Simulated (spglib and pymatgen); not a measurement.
**RbHg$_{3}$ in P6₃/mmc**

Space group P6₃/mmc (No. 194); a = 7.429 Å, b = 7.429 Å, c = 5.524 Å, α = 90.00°, β = 90.00°, γ = 120.00°

```tsv
atom	site	symmetry	x	y	z
Rb	2d	-6m2	0.6667	0.3333	0.2500
Hg	6h	mm2	0.1464	0.2928	0.2500
```

Q: List all atoms of the conventional cell.

A: 8 atoms, in fractional coordinates:

| atom | x | y | z |
|---|---|---|---|
| Rb | 0.3333 | 0.6667 | 0.7500 |
| Rb | 0.6667 | 0.3333 | 0.2500 |
| Hg | 0.1464 | 0.2928 | 0.2500 |
| Hg | 0.1464 | 0.8536 | 0.2500 |
| Hg | 0.2928 | 0.1464 | 0.7500 |
| Hg | 0.7072 | 0.8536 | 0.2500 |
| Hg | 0.8536 | 0.1464 | 0.7500 |
| Hg | 0.8536 | 0.7072 | 0.7500 |

Coordinates from mp-975170 of the Materials Project (computed, not measured). By spglib and pymatgen, symprec 0.01 Å.
